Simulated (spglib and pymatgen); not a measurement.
Simulated powder pattern, Cu Kα, λ = 1.54184 Å (kinematic, ideal powder, no thermal factors, no anomalous dispersion; the 14 strongest lines at most, above 1 %, up to 2θ = 90°):

```
2θ (°)  I/Imax (%)
------  ----------
18.67          100
19.34           84
24.70           31
27.00           89
32.38           25
32.63           51
33.03           69
37.64           32
37.86           20
46.63           39
50.65           19
50.83           21
51.11           31
61.56           25
```

**Question.** To which candidate does the pattern belong?
A) KReN2, Pbcm (No. 57), a = 7.6834 Å, b = 6.1591 Å, c = 12.1970 Å, α = β = γ = 90.00°
B) K2ReH9, P-62m (No. 189), a = b = 9.5058 Å, c = 5.5301 Å, α = β = 90.00°, γ = 120.00°
C) K2H4Pt, I4/mmm (No. 139), a = b = 5.7491 Å, c = 7.7224 Å, α = β = γ = 90.00°
D) KAlH4, I4₁/a, origin choice 1 (No. 88), a = b = 5.3408 Å, c = 12.5030 Å, α = β = γ = 90.00°

**Answer.** B, K2ReH9, P-62m (No. 189), a = b = 9.5058 Å, c = 5.5301 Å, α = β = 90.00°, γ = 120.00°

Other candidates: KReN2, DFT-relaxed, Materials Project mp-1080849; K2H4Pt, DFT-relaxed, Materials Project mp-1223664; KAlH4, DFT-relaxed, Materials Project mp-644486.

Structure: Materials Project mp-29877, relaxed with DFT. By spglib and pymatgen, symprec 0.01 Å.
